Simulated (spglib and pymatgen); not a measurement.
La(CuGe)2 structure problem

A powder of La(CuGe)2 is tetragonal.

Simulated powder pattern, Cu Kα, λ = 1.54184 Å (kinematic, ideal powder, no thermal factors, no anomalous dispersion; the 18 strongest lines at most, above 1 %, up to 2θ = 90°):

```tsv
2θ (°)	I/Imax (%)
29.94	22
34.00	86
34.89	100
35.44	4.8
42.85	68
47.05	14
49.92	27
55.79	41
56.78	4.6
62.21	22
63.27	18
67.86	22
72.82	9.2
73.35	21
74.99	6.2
81.52	4.6
83.68	6.1
88.37	11
```

Problem. Assign Miller indices and find the cell.

Solution. Centring I, a = 4.2208 Å, b = 4.2208 Å, c = 10.1324 Å, α = 90.00°, β = 90.00°, γ = 90.00°. Lines: 29.94° (110), 34.00° (103), 34.89° (112), 35.44° (004), 42.85° (200), 47.05° (114), 49.92° (105), 55.79° (213), 56.78° (204), 62.21° (220), 63.27° (116), 67.86° (215), 72.82° (303), 73.35° (312), 74.99° (008), 81.52° (314), 83.68° (305), 88.37° (323). The structure behind the pattern has space group I4/mmm (No. 139); the lines alone need not fix it.

The structure is the DFT-relaxed one (GGA, GGA+U or r2SCAN) of Materials Project entry mp-20322. (spglib and pymatgen; tolerance 0.01 Å.)
